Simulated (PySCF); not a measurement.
Proton-shift isomers of Oc1ccccn1. All species are isolated molecules in the gas phase. One relaxed conformer stands for each flexible species; it need not be the lowest. Strings in code marks are SMILES.

Quantity: electronic energy of isomers of C5H5NO relative to `Oc1ccccn1` (H–O–C–N torsion 0°), in kcal/mol.

Case: `O=C1CC=CC=N1`. Geometry of `O=C1CC=CC=N1` (neutral, multiplicity 1, Å):

```xyz
12

O     -1.6258    -2.0892     0.1400
C     -0.8011    -1.2387    -0.0718
C     -1.1844     0.2276    -0.1833
C     -0.0985     1.1738     0.1904
C      1.1663     0.7300     0.2731
C      1.4359    -0.6678    -0.0543
N      0.5533    -1.5808    -0.2472
H     -2.1041     0.3847     0.4009
H     -1.4798     0.4176    -1.2354
H     -0.3467     2.2258     0.3626
H      2.0006     1.3895     0.5205
H      2.4902    -0.9663    -0.1652
```

**Question.** Give the electronic energy of isomers of C5H5NO relative to `Oc1ccccn1` (H–O–C–N torsion 0°) at the level PBE0-D4/def2-TZVP // PBE0-D4/def2-SVP (PySCF).

**Answer.** 26.7 kcal/mol.
